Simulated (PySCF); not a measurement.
Gas-phase reaction: Ga₂F₆ + 4 NH₃ = 2 GaH₃.NH₃ + 3 F₂ + N₂

Method: PySCF energies plus ideal-gas RRHO corrections (1 bar). † marks an energy on the PBE0/def2-TZVP geometry and frequencies; other levels use their own. MP2 and CCSD(T) freeze the core. 6-31G* has spherical d functions here. All species are closed-shell singlets. Ga: all electrons, no relativistic terms. Adducts (GaH₃.NH₃) have no counterpoise correction, and HF, PBE, BLYP, B3LYP and PBE0 lack dispersion. Ga₂F₆, GaH₃.NH₃: computed as isolated molecules; such fragments, hydroxides, amides, oligomers or adducts are transient or little studied in the gas. MP2 isn't extrapolated to the basis-set limit; its ΔH°(298 K) is 2184.7 kJ in def2-SVP and 2250.8 kJ in def2-TZVPP. CCSD(T) isn't extrapolated to the basis-set limit. The harmonic model lacks anharmonicity and excited electronic states, which grow with temperature; levels with a mode under 35 cm⁻¹ are left out. Soft modes under 120 cm⁻¹ make the harmonic entropy rough for Ga₂F₆, GaH₃.NH₃.

```tsv
level	ΔE electronic, kJ	ΔH°(298 K), kJ	ΔS°(298 K), J/K	ΔG°(600 K), kJ
CCSD(T)/def2-SVP†	2128	2067	166	1967
HF/6-31G*	2234	2166	178	2060
HF/def2-TZVP†	2313	2252	166	2152
M06-2X/def2-TZVP†	2310	2249	166	2149
MP2/def2-SVP†	2245	2185	166	2085
MP2/def2-TZVPP†	2312	2251	166	2151
PBE/def2-SVP	2032	1973	164	1874
PBE/def2-TZVP†	2068	2007	166	1908
PBE0/def2-QZVP†	2207	2146	166	2047
PBE0/def2-SVP†	2136	2075	166	1976
```
ΔH° is lowest at PBE/def2-SVP and highest at HF/def2-TZVP†. No reference value is set beside these.
